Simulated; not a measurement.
Quick settings and what they miss: SrCd2Ge2 (P1, 5 atoms in the cell)

Self-consistent single point.

```
Sr(CdGe)2
1.0
   -2.26364     2.26364     5.84508
    2.26364    -2.26364     5.84508
    2.26364     2.26364    -5.84508
Sr Cd Ge
1 2 2
Direct
  0.99686   0.98571   0.99113
  0.25313   0.75557   0.50135
  0.74999   0.24594   0.49611
  0.61109   0.61581   0.00734
  0.38893   0.39697   0.00407
```

Method: LDA (PW92), PAW files made with PBE (plane waves).

Base settings: basis.ecutwfc = 420 eV; kpoints.mp_grid.grid = 5 5 7; hamiltonian.xc = lda; hamiltonian.pseudopotentials = {kind: paw} (the program's default PAW files); scf.occupations.method = methfessel_paxton; scf.occupations.width = 0.1 eV.

Tight run (finer mesh or higher cutoff; not a proven limit): basis.ecutwfc: 420 eV → 590 eV; kpoints.mp_grid.grid: 5 5 7 → 7 7 10; scf.convergence.dr2_threshold: default (1e-07 eV) → 1e-09 eV. It gave Fermi level (on the code's own zero) 10.92 eV; pressure -3.61 GPa; largest force (vector length) 0.196 eV/Å.

Quick runs, as changes from the base:
- A: the base itself
- B: basis.ecutwfc: 420 eV → 250 eV; kpoints.mp_grid.grid: 5 5 7 → 1 1 1
- C: basis.ecutwfc: 420 eV → 250 eV; kpoints.mp_grid.grid: 5 5 7 → 6 6 6; scf.occupations.width: 0.1 eV → 0.5 eV; scf.convergence.dr2_threshold: default (1e-07 eV) → 0.001 eV
- D: basis.ecutwfc: 420 eV → 335 eV; kpoints.mp_grid.grid: 5 5 7 → 6 6 6; hamiltonian.xc: lda → pbesol; kpoints.mp_grid.shift: default → 0.5 0.5 0.5 [PBEsol]
- E: basis.ecutwfc: 420 eV → 250 eV; kpoints.mp_grid.grid: 5 5 7 → 3 3 3; scf.occupations.width: 0.1 eV → 0.2 eV
- F: basis.ecutwfc: 420 eV → 210 eV; kpoints.mp_grid.grid: 5 5 7 → 2 2 2; hamiltonian.xc: lda → pbesol; scf.occupations.method: methfessel_paxton → gaussian; scf.occupations.width: 0.1 eV → 0.2 eV [PBEsol]

Energies are extrapolated to zero smearing width, which holds to low order in the width alone.

Dashes: time of B, E, F, under 30 s; energy of D, F, another energy zero.

† marks runs with another functional, U, potentials or spin treatment: their distance from the tight run is not a convergence error alone.

The count of work is k-points × plane waves × bands × iterations; it is no time. Core times come from one kind of shared machine and are given to one figure; runs under 30 s give none.

Pressures in the table are the program's without its Pulay estimate, at a fixed set of plane waves; the tight run's value above holds the estimate.

The starting cell comes from a database of computed structures (which also holds hypothetical and non-ambient phases and stackings), without a prior relaxation at this level. Its atoms were displaced at random from the sites of space group no. 139. In the base run, with a pressure of about -4 GPa the cell is away from its equilibrium volume at this level.

```csv
run,energy less tight (meV/atom),pressure less tight (GPa),largest miss in a force vector (eV/Å),count of work / tight,core time / tight (rough)
A,0.9,-0.06,0.031,0.18,0.2
B,2123.5,-28.88,3.037,0.0010,–
C,590.5,-29.84,0.195,0.058,0.1
D†,–,1.59,0.105,0.16,0.2
E,622.6,-30.39,0.237,0.0095,–
F†,–,-116.10,1.549,0.0046,–
```

Among the runs at the tight run's level, the energy misses run from 0.9 to 2123.5 meV/atom.

Keys are those of the program.
